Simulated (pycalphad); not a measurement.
An equivalent pycalphad script:

```python
from pycalphad import Database, equilibrium, calculate, variables as v
import numpy as np
db = Database('COST507.tdb')
comps = ['AL', 'ZN', 'SN', 'VA']
phases = ['BCT_A5', 'FCC_A1', 'HCP_ZN', 'LIQUID']
eq = equilibrium(db, comps, phases, {v.X('ZN'): 0.0044, v.X('SN'): 0.132, v.T: np.arange(1100, 349, -20), v.P: 101325, v.N: 1}, output=['HM', 'SM'])
```

All values are pycalphad results on the COST 507 light-alloy database (1999) (1 atm), not direct measurements. The data set is of 1999 and partly superseded. Amounts are mole fractions of atoms.

Results at three of the temperatures:

```
T = 1100.00 K, P = 101325 Pa, N = 1 mol of atoms
G = -56817 J/mol, H = 35926 J/mol, S = 84.31 J/(mol K)  (SER reference)
chemical potentials (J/mol): Al -51149, Zn -112972, Sn -92025
phase             fraction      x(Al)      x(Zn)      x(Sn)
LIQUID              1.0000     0.8636     0.0044     0.1320
```

```
T = 860.00 K, P = 101325 Pa, N = 1 mol of atoms
G = -37545 J/mol, H = 21537 J/mol, S = 68.70 J/(mol K)  (SER reference)
chemical potentials (J/mol): Al -33570, Zn -77991, Sn -62207
phase             fraction      x(Al)      x(Zn)      x(Sn)
FCC_A1              0.5795     0.9960     0.0020     0.0020
LIQUID              0.4205     0.6811     0.0077     0.3111
```

```
T = 660.00 K, P = 101325 Pa, N = 1 mol of atoms
G = -25419 J/mol, H = 11135 J/mol, S = 55.39 J/(mol K)  (SER reference)
chemical potentials (J/mol): Al -22887, Zn -50876, Sn -41138
phase             fraction      x(Al)      x(Zn)      x(Sn)
FCC_A1              0.8515     0.9962     0.0034   0.000444
LIQUID              0.1485     0.1033     0.0103     0.8864
```

Changes of the phase set, refined by bisection:

```json
[
 {"T (K)": "879.0", "phases above": "liquid", "phases below": "fcc + liquid"},
 {"T (K)": "499.8", "phases above": "fcc + liquid", "phases below": "bct (Sn) + fcc + liquid"},
 {"T (K)": "498.8", "phases above": "bct (Sn) + fcc + liquid", "phases below": "bct (Sn) + fcc"}
]
```

FCC_A1 is fcc.
